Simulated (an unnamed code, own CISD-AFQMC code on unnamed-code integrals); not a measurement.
CHBN, SMILES `[BH-][N+]#[C-]` (near-degenerate singlet) (charge -1, multiplicity 1). This singlet lies within 0.05 eV of the relaxed triplet at the level B3LYP/aug-cc-pVTZ // PBE0-D3(BJ)/def2-TZVPD (unnamed code).

Cartesian coordinates (Å):
SMILES: [C-]#[N+][BH-]
```xyz
4

B     -0.7747     0.5864    -0.2793
N      0.5456     0.0387    -0.5356
C      1.6496    -0.2939    -0.7898
H     -1.4205    -0.3311     0.2231
```
Charge -1, spin multiplicity 1.

Frozen-core correlation energies in aug-cc-pVDZ at a geometry from PBE0-D3(BJ)/def2-TZVPD, on an HF energy of -117.51018 Ha (<S^2> = 0.00, restricted and unstable towards unrestricted orbitals). Wave-function levels are from the unnamed code, the walk from an own CISD-AFQMC code on the unnamed code integrals (time step 0.005/Ha, trial state from CCSD amplitudes, largest double 0.06).

```csv
level,correlation energy (mHa)
MP2,-371.8
CCSD,-395.1
CCSD(T),-414.2
```

Question: What correlation energy does phaseless AFQMC give, and where does it lie among these levels?

Answer: -416.1 ± 0.4 mHa (one standard error). AFQMC minus each level: MP2 -44.3 mHa, CCSD -21.0 mHa, CCSD(T) -1.8 mHa.
